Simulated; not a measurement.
We look at the strain energy of AlP, cell A over cell B. The value is E(A) − E(B), in meV per atom.

A: AlP (wurtzite, P6₃mc), 4 atoms in the cell, strained: lattice held at the given values; this is a cell whose start was taken from, or built on, an entry of a structure database, and that this text hasn't matched to a measured one, k-point mesh 9×9×5 on the run's own vectors.
```
AlP
1.0
    3.70894     0.00000     0.00000
   -1.85447     3.21204     0.00000
    0.00000     0.00000     6.46827
Al P
2 2
Cartesian
  0.00000   2.14136   0.03324
  1.85447   1.07068   3.26737
  0.00000   2.14136   2.39237
  1.85447   1.07068   5.62650
```

B: AlP (wurtzite, P6₃mc), 4 atoms in the cell, strained: lattice held at the given values; this is a cell whose start was taken from, or built on, an entry of a structure database, and that this text hasn't matched to a measured one, k-point mesh 9×9×5 on the run's own vectors.
```
CELL_PARAMETERS angstrom
      3.86348     0.00000     0.00000
     -1.93174     3.34587     0.00000
      0.00000     0.00000     6.34144
ATOMIC_POSITIONS crystal
  Al 0.33333 0.66667 0.00007
  Al 0.66667 0.33333 0.50007
  P  0.33333 0.66667 0.37493
  P  0.66667 0.33333 0.87493
```

Computed with an electronic-structure code (plane waves, PAW), its PAW set soft_1, cutoff 420 eV. The structures are at rest with PBE, within the held lattices; other levels are single points on them. HSE06 runs on coarser k-point meshes, mended by the PBE difference between the two meshes. Neutral cells; Fermi-Dirac smearing of at most 0.05 eV in the solids, energies taken to zero width. The lattices are those relaxed with PBE or held as stated, so at other levels the solids can be strained, which adds to the spread. A dispersion term (D3(BJ), or D4 for r2SCAN) was computed beside these levels and is taken off wherever the name lacks it. Space groups of crystals are read within 0.01 Å. Nuclei at rest; no vibrational terms.

Q: Predict the value from HSE06.

A: 45 meV/atom for A less B, so AlP (wurtzite, P6₃mc) (B) lies lower.

Q: What do the other levels give, and how wide is the spread?

A: 
| Level | value (meV/atom) | less HSE06 |
|---|---|---|
| PBE | 54 | 9 |

The levels shown span 9 meV/atom, from HSE06 (45) to PBE (54).

The program is a first-principles code.
